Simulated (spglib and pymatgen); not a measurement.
**HoAlFe structure problem**

```cif
data_Al8Fe8Ho8
_chemical_formula_sum 'Ho8 Al8 Fe8'
_space_group_name_H-M_alt 'Amm2'
_space_group_IT_number 38
_space_group_name_Hall 'A 2 -2'
_cell_length_a 8.56882
_cell_length_b 5.38701
_cell_length_c 9.38022
_cell_angle_alpha 90.000
_cell_angle_beta 90.000
_cell_angle_gamma 90.000
loop_
_atom_site_label
_atom_site_type_symbol
_atom_site_symmetry_multiplicity
_atom_site_Wyckoff_symbol
_atom_site_fract_x
_atom_site_fract_y
_atom_site_fract_z
_atom_site_occupancy
Ho1 Ho 4 c 0.18532 0.00000 0.66703 1
Ho2 Ho 4 c 0.30097 0.00000 0.33715 1
Al1 Al 2 a 0.00000 0.00000 0.16378 1
Al2 Al 4 e 0.50000 0.24422 0.08164 1
Al3 Al 2 b 0.50000 0.50000 0.33611 1
Fe1 Fe 4 c 0.23747 0.00000 0.99308 1
Fe2 Fe 4 d 0.00000 0.25324 0.42114 1
```

### Question
List the strongest reflections for Cu Kα1 radiation (λ = 1.54056 Å).

### Answer
Simulated powder pattern, Cu Kα1, λ = 1.54056 Å (kinematic, ideal powder, no thermal factors, no anomalous dispersion; the 30 strongest lines at most, above 1 %, up to 2θ = 90°):

| 2θ (°) | d (Å) | I/Imax (%) | hkl |
|---|---|---|---|
| 10.31 | 8.569 | 14 | (100) |
| 18.98 | 4.671 | 22 | (011) |
| 20.71 | 4.284 | 40 | (200) |
| 21.65 | 4.102 | 25 | (111) |
| 28.19 | 3.163 | 9.4 | (202) |
| 28.24 | 3.158 | 15 | (211) |
| 33.10 | 2.704 | 96 | (013) |
| 33.23 | 2.694 | 39 | (020) |
| 36.81 | 2.439 | 50 | (302) |
| 36.85 | 2.437 | 82 | (311) |
| 38.51 | 2.336 | 12 | (022) |
| 39.37 | 2.287 | 100 | (213) |
| 39.49 | 2.280 | 60 | (220) |
| 39.82 | 2.262 | 18 | (104) |
| 39.97 | 2.254 | 35 | (122) |
| 50.43 | 1.808 | 12 | (322) |
| 57.18 | 1.610 | 8.2 | (502) |
| 57.21 | 1.609 | 20 | (511) |
| 59.30 | 1.557 | 18 | (033) |
| 61.54 | 1.506 | 20 | (315) |
| 61.63 | 1.504 | 22 | (324) |
| 61.77 | 1.501 | 19 | (331) |
| 63.27 | 1.469 | 14 | (206) |
| 63.52 | 1.463 | 24 | (233) |
| 67.66 | 1.384 | 12 | (504) |
| 67.76 | 1.382 | 25 | (522) |
| 69.46 | 1.352 | 21 | (026) |
| 69.77 | 1.347 | 10 | (040) |
| 81.41 | 1.181 | 8.6 | (335) |
| 81.59 | 1.179 | 10.0 | (342) |

Coordinates from mp-1223944 of the Materials Project (computed, not measured). Worked out with spglib and pymatgen to 0.01 Å.
